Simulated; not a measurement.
Dissociation curve of BH, singlet.

Levels: CASSCF(4,5)/cc-pVTZ; RCCSD = CCSD on RHF/cc-pVTZ, frozen core.

The active space was taken from AVAS on the full valence shells. The lowest solution found at each distance is kept, so the active orbitals can change their character along the curve. Natural occupation numbers of the active orbitals and the T1 diagnostic of RCCSD:

```tsv
R / Å	occupations	T1
0.98	1.99 1.84 0.08 0.08 0.01	0.012
1.06	1.99 1.84 0.08 0.08 0.01	0.013
1.12	1.99 1.84 0.08 0.08 0.01	0.013
1.17	1.98 1.84 0.08 0.08 0.02	0.013
1.22	1.98 1.85 0.08 0.08 0.02	0.013
1.24	1.98 1.85 0.08 0.08 0.02	0.013
1.26	1.98 1.85 0.08 0.08 0.02	0.014
1.32	1.98 1.85 0.08 0.08 0.02	0.014
1.38	1.97 1.85 0.07 0.07 0.03	0.014
1.44	1.97 1.85 0.07 0.07 0.03	0.015
1.54	1.96 1.85 0.07 0.07 0.04	0.016
1.64	1.95 1.85 0.07 0.07 0.06	0.018
1.87	1.92 1.85 0.09 0.07 0.07	0.024
2.05	1.90 1.83 0.14 0.07 0.07	0.032
2.21	1.89 1.80 0.18 0.06 0.06	0.042
2.49	1.89 1.71 0.28 0.06 0.06	0.066
2.78	1.89 1.58 0.42 0.06 0.06	—
3.05	1.89 1.45 0.55 0.06 0.06	—
3.35	1.89 1.33 0.67 0.06 0.06	—
```

A dash means that the run gave no value there, or that the column was ended at a point which the program doubted or which failed a test of continuity chosen for this set; such a test can also cut sound points.

The T1 diagnostic of CCSD on the restricted reference of RCCSD exceeds 0.045 at 2.49 to 4.97 Å.
